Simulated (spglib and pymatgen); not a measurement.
Space group P6₃/mmc (No. 194); a = b = 5.5068 Å, c = 4.2727 Å, α = β = 90.00°, γ = 120.00°

| atom | site | symmetry | x | y | z |
|---|---|---|---|---|---|
| Cu | 6h | mm2 | 0.3115 | 0.1558 | 0.2500 |
| Sn | 2c | -6m2 | 0.3333 | 0.6667 | 0.2500 |

### Question
Which reflections appear in the electron diffraction pattern down [111]?

### Answer
one of each Friedel pair, out to 0.84 1/Å (kinematic intensities, thin crystal, no double diffraction; above 0.5 % of the strongest):

| hkl | g (1/Å) | d (Å) | I (%) |
|---|---|---|---|
| 1 -1 0 | 0.210 | 4.769 | 1.5 |
| 1 0 -1 | 0.314 | 3.182 | 18 |
| 0 1 -1 | 0.314 | 3.182 | 18 |
| 2 -2 0 | 0.419 | 2.385 | 95 |
| 1 1 -2 | 0.592 | 1.688 | 5.2 |
| 3 -2 -1 | 0.602 | 1.661 | 1.1 |
| 2 -3 1 | 0.602 | 1.661 | 1.1 |
| 2 0 -2 | 0.628 | 1.591 | 49 |
| 0 2 -2 | 0.628 | 1.591 | 49 |
| 3 -3 0 | 0.629 | 1.590 | 3.5 |
| 3 -1 -2 | 0.726 | 1.378 | 4.5 |
| 1 -3 2 | 0.726 | 1.378 | 4.5 |
| 4 -3 -1 | 0.791 | 1.264 | 3.8 |
| 3 -4 1 | 0.791 | 1.264 | 3.8 |
| 4 -4 0 | 0.839 | 1.192 | 26 |

Coordinates from mp-13138 of the Materials Project (computed, not measured). Worked out with spglib and pymatgen to 0.01 Å.
